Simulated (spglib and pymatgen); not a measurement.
Space group Pnna (No. 52); a = 5.6320 Å, b = 12.0764 Å, c = 5.0510 Å, α = β = γ = 90.00°

```json
[
 {"atom": "Sn", "site": "4c", "symmetry": "..2", "x": "0.2500", "y": "0.0000", "z": "0.2837"},
 {"atom": "W", "site": "4d", "symmetry": "2..", "x": "0.8687", "y": "0.2500", "z": "0.2500"},
 {"atom": "O", "site": "8e", "symmetry": "1", "x": "0.4038", "y": "0.1038", "z": "0.6020"},
 {"atom": "O", "site": "8e", "symmetry": "1", "x": "0.1392", "y": "0.2046", "z": "0.0019"}
]
```

All O atoms are moved by 0.15 Å along [010], the rest is kept.

Which space group has the crystal after this change?

Orthorhombic, point group mm2 (order 4, from 8), Pearson symbol oP24. Sites in one of the equivalent settings:

Space group Pna2₁ (No. 33); a = 5.632 Å, b = 5.051 Å, c = 12.076 Å, α = 90.00°, β = 90.00°, γ = 90.00°

```
atom  site  symmetry       x       y       z
----  ----  --------  ------  ------  ------
Sn      4a         1  0.0000  0.0337  0.0000
W       4a         1  0.3813  0.0000  0.2500
O       4a         1  0.1538  0.3520  0.8838
O       4a         1  0.3462  0.1480  0.0914
O       4a         1  0.1108  0.7519  0.1922
O       4a         1  0.1108  0.2481  0.2830
```

Coordinates from mp-17700 of the Materials Project (computed, not measured). Worked out with spglib and pymatgen to 0.01 Å.
